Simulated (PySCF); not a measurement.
Gas-phase reaction: WO₃ + N₂O + 2 F = WO₂F₂ + 2 NO

Computed with PySCF (xtb for GFN2) and rigid-rotor harmonic-oscillator thermochemistry at 1 bar. † marks an energy on the PBE0/def2-TZVP geometry and frequencies; other levels use their own. CCSD(T) freezes the core. Open shells (unrestricted): F (multiplicity 2, electronic degeneracy 6), NO (multiplicity 2, electronic degeneracy 4); the rest are closed-shell singlets. GFN2 has no spin-polarisation term. Spin-orbit splitting is ignored; it lowers the true energy and changes the entropy of F, NO. B3LYP is the form with VWN-RPA correlation. W: scalar-relativistic def2 core potential, no spin-orbit coupling. WO₂F₂: computed as isolated molecules; such fragments, hydroxides, amides, oligomers or adducts are transient or little studied in the gas. CCSD(T) isn't extrapolated to the basis-set limit; its ΔH°(298 K) is -712.6 kJ in def2-SVP and -727.5 kJ in def2-TZVPP. The harmonic model lacks anharmonicity and excited electronic states, which grow with temperature; levels with a mode under 35 cm⁻¹ are left out. Warning, large T1 diagnostic: WO₂F₂, WO₃ (CCSD(T)/def2-SVP†). Warning, point group unlike the PBE0 one: WO₂F₂ (GFN2-xTB).

ΔH° and ΔS° at 298 K: B3LYP/def2-TZVP† -729 kJ, -86 J/K; CCSD(T)/def2-SVP† -713 kJ, -86 J/K; GFN2-xTB -441 kJ, -85 J/K; r2SCAN/def2-TZVP† -717 kJ, -86 J/K; ωB97X-V/def2-TZVP† -777 kJ, -86 J/K.

Q: With the heat capacities included, give log10 K (1 bar) at 600, 800, 1200, 1800, 2500 K from B3LYP/def2-TZVP†, CCSD(T)/def2-SVP†, GFN2-xTB, r2SCAN/def2-TZVP†, ωB97X-V/def2-TZVP†.

A: 
```tsv
T (K)	B3LYP/def2-TZVP†	CCSD(T)/def2-SVP†	GFN2-xTB	r2SCAN/def2-TZVP†	ωB97X-V/def2-TZVP†
600	59.0	57.5	34.0	57.9	63.1
800	43.1	42.0	24.3	42.3	46.2
1200	27.2	26.4	14.7	26.6	29.2
1800	16.5	16.0	8.2	16.2	17.9
2500	10.5	10.2	4.6	10.3	11.5
```
